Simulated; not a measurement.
Space group Cmcm (No. 63); a = 3.519 Å, b = 9.436 Å, c = 3.741 Å, α = β = γ = 90.00°

```
atom  site  symmetry       x       y       z
----  ----  --------  ------  ------  ------
Si      4c       m2m  0.0000  0.5801  0.2500
Nb      4c       m2m  0.0000  0.1418  0.7500
```

Question: Decompose the zone-centre vibrations into irreducible representations and say which are IR or Raman active.

Answer: Point group mmm, 4 atoms in the primitive cell, 12 modes. Γ = 2Ag + 2B1g + 2B3g + 2B1u + 2B2u + 2B3u. Acoustic: B1u + B2u + B3u. IR active: B1u + B2u + B3u. Raman active: 2Ag + 2B1g + 2B3g. Silent: none. (Labels as in phonopy's character tables, standard setting.)

The structure was relaxed: PBE, not spin-polarised, no dispersion term. This is a model phase: the elements were set into a structure type, and it need not exist. Analysis: spglib and pymatgen, 0.01 Å.
